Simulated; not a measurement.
**A self-consistent single point of Y2Al3Si2 (P1, 7 atoms in the cell) with the unnamed code**

Method of the run: PBEsol, PAW files made with PBE (plane waves; the unnamed code).

The input file:

Input for the unnamed code:
```yaml
crystal:
  lattice:
    - [5.078395, -2.020245, 0.000000]
    - [5.078395, 2.020245, 0.000000]
    - [-1.277762, 0.000000, 6.482500]
  atoms:
    - { symbol: Y, position_ang: [3.007097, -0.006746, 4.373334] }
    - { symbol: Y, position_ang: [5.869666, -0.019170, 2.113852] }
    - { symbol: Al, position_ang: [5.941457, 0.041146, 5.649635] }
    - { symbol: Al, position_ang: [2.948524, 0.008974, 0.865641] }
    - { symbol: Al, position_ang: [0.008379, 0.009887, -0.035861] }
    - { symbol: Si, position_ang: [8.758166, -0.027516, 2.335094] }
    - { symbol: Si, position_ang: [0.103804, -0.006576, 4.145812] }
basis:
  ecutwfc: 420.0
kpoints:
  mp_grid:
    grid: [5, 5, 3]
hamiltonian:
  xc: pbesol
  pseudopotentials:
    paw: { folder: ./paw }
    kind: paw
scf:
  occupations:
    method: gaussian
    width: 0.1
output:
  forces: true
  eigenvalues: true
  stress: true
```

Log, with long lists cut:

```
Pseudopotentials: kind: paw
Pseudopotential: Y, paw, valence charge 11
Pseudopotential: Al, paw, valence charge 3
Pseudopotential: Si, paw, valence charge 4
Crystal: 7 atoms, lattice volume = 133.016 Å³
Basis set: ecut = 420 eV, 2579 PW (Γ), exchange–correlation on 80×80×90 points (8 copies of the dense FFT grid, shifted against one another)
Bands: 27, of which v1, the nominal top of the filled ones, is band 20 counted from 1 (19 counted from 0)
Symmetry: 1 space group operations
Space group: P1 (ITA 1), of the structure as read, at distance tolerance 5.1e-5 Å
k-points: 38 of 75 (time reversal used)
PAW frozen core: Y, regenerated for the run's functional, and the local potential with it
PAW frozen core: Al, regenerated for the run's functional, and the local potential with it
PAW frozen core: Si, regenerated for the run's functional, and the local potential with it
Initial density: superposition of atomic densities (chi_scale 0.1, normalization cell, long waves kept (reshape's long-wave potential 0.00 eV rms))
Initial wavefunctions: pseudopotential atomic-orbital guess
Eigensolver: davidson
Functional: x = pbesol(κ = 0.804, μ = 0.12345679012345678), c = pbesol(β = 0.046)
SCF iter   1: F=—  HF=-10411.498033 eV  |F-HF|=—  |Δ(HF+E_count)|=         —  Δρ=2.33e-2  dr2=1.48e0  ethr=3.10e-3  ⟨swp⟩=6.8  Hψ=5255  notcnv=0
all-band conjugate gradients solve this SCF's bands
preconditioner: auto → Kerker (q_TF=auto, 2.224 Å⁻¹)
SCF iter   2: F=—  HF=-10411.241796 eV  |F-HF|=—  |Δ(HF+E_count)|=   2.56e-1  Δρ=1.48e-2  dr2=5.73e-1  ethr=3.10e-3  ⟨swp⟩=1.0  Hψ=1331  notcnv=0
SCF iter   3: F=—  HF=-10411.054379 eV  |F-HF|=—  |Δ(HF+E_count)|=   1.87e-1  Δρ=1.64e-3  dr2=3.80e-3  ethr=1.47e-3  ⟨swp⟩=2.1  Hψ=1493  notcnv=0  defer=45
SCF iter   4: F=—  HF=-10411.052909 eV  |F-HF|=—  |Δ(HF+E_count)|=   1.47e-3  Δρ=3.32e-4  dr2=1.60e-4  ethr=9.75e-6  ⟨swp⟩=2.1  Hψ=1359  notcnv=0  defer=72
SCF iter   5: F=—  HF=-10411.052837 eV  |F-HF|=—  |Δ(HF+E_count)|=   7.19e-5  Δρ=4.63e-5  dr2=4.82e-6  ethr=4.10e-7  ⟨swp⟩=2.1  Hψ=1327  notcnv=0  defer=72
SCF iter   6: F=—  HF=-10411.052895 eV  |F-HF|=—  |Δ(HF+E_count)|=   5.76e-5  Δρ=7.11e-6  dr2=1.15e-7  ethr=1.24e-8  ⟨swp⟩=2.5  Hψ=1385  notcnv=0  defer=76
SCF iter   7: F=-10411.052895 eV  HF=-10411.052895 eV  |F-HF|=1.42e-9  |Δ(HF+E_count)|=   2.45e-8  Δρ=1.44e-6  dr2=3.48e-9  ethr=2.56e-10  ⟨swp⟩=10.6  Hψ=4569  notcnv=0
SCF 1 converged in 7 iterations: F = -10411.052895 eV  dr2 = 3.48e-9
SCF converged after 7 iterations
Free energy (F): -10411.052895 eV
Harris-Foulkes:  -10411.052895 eV  (|F-HF|=1.42e-9)
Internal energy: -10411.043153 eV  (E = F + TS)
E sigma→0 (E₀):  -10411.048024 eV
Entropy (-TS):   -0.009742 eV (-1.392 meV/atom)
Fermi energy:    9.723828 eV
--- Per-component energies (eV) ---
  E_band       = -145.803659
  E_kinetic    = 786.676851
  E_local      = -1341.494336  (includes V_loc(G=0)·N_el)
  E_nonlocal   = 131.623340
  E_hartree    = 484.129451
  E_xc         = -582.399952
  E_vxc        = -598.695113  (∫ρ·V_xc dr)
  E_paw        = -7893.069567  (= ΣΔE_a)
  E_vpaw       = -92.173014  (= ΣTr[D̂ρ^β])
  E_aug_tail   = 0.000111  (compensation charges beyond the density's cutoff)
  E_ewald      = -1996.927136
  E_core_change = 0.418085  (= ΣΔE_core)
  E_smearing   = -0.009742  (= −TS)
  E_closure    = -0.000000  (closes the sum)
  Σ components = -10411.052895   (vs F -10411.052895, Δ=0.00e0)
--- Forces (eV/Å), atoms counted from 1 ---
  atom   1  Y     -0.26498071     0.01262632     0.11752049
  atom   2  Y      0.15388212     0.10658189    -0.24808813
  atom   3  Al     0.02225637    -0.26335542    -0.19688988
  atom   4  Al    -0.05945097    -0.08521415     0.08030157
  atom   5  Al    -0.00636883    -0.06948773     0.28223551
  atom   6  Si    -0.17375666     0.19251061    -0.13722975
  atom   7  Si     0.32841853     0.10633862     0.10215055
  max |Σ_I F_I| component: 3.64e-7 eV/Å
--- Stress (GPa, compression-positive) ---
       -1.903455       0.067770       0.209318
        0.067770      -1.220058       0.057308
        0.209318       0.057308      -1.067211
  P = ⅓ Tr σ = -1.3969 GPa (-13.969 kbar)
  The stress holds the Pulay correction. Without it, at fixed plane waves, as pw.x and ABINIT print it: P = -1.4093 GPa
--- Band table (eV; the first three rows and the last of 38) ---
  k-point 0: bands = ["-32.2011", "-32.1762", "-12.4116", "-12.4042", "-12.2735", "-12.2660", "-12.2529", "-12.2426", "-0.9542", "1.6004", "2.6475", "5.9190", "6.1670", "7.0852", "7.3011", "7.8090", "8.0270", "8.3499", "9.8474", "9.9210", "10.0557", [...]
  k-point 1: bands = ["-32.2006", "-32.1767", "-12.4120", "-12.3871", "-12.2853", "-12.2679", "-12.2595", "-12.2414", "-0.6137", "0.6094", "3.8038", "5.3481", "6.3996", "6.7462", "7.0824", "7.3135", "8.0971", "8.8048", "9.2463", "10.5025", [...]
  k-point 2: bands = ["-32.1973", "-32.1761", "-12.4083", "-12.3968", "-12.3298", "-12.2837", "-12.2624", "-12.2429", "-0.5734", "1.7944", "2.8222", "5.4103", "6.1729", "6.4313", "6.5572", "7.4974", "8.0043", "8.4562", "8.6651", "9.3085", "10.8789", [...]
  k-point 37: bands = ["-32.1874", "-32.1796", "-12.4338", "-12.4135", "-12.3940", "-12.3030", "-12.2601", "-12.2410", "0.4729", "1.8707", "3.7208", "3.9900", "4.8627", "5.6527", "6.5324", "7.3626", "7.7282", "8.1993", "8.5859", "9.6018", "10.3120", [...]
```

The run converged in 7 iterations.

The starting cell comes from a database of computed structures (which also holds hypothetical and non-ambient phases and stackings), without a prior relaxation at this level. Its atoms were displaced at random from the sites of space group no. 12. The unnamed code's pressure includes its estimate of the finite-basis (Pulay) stress.
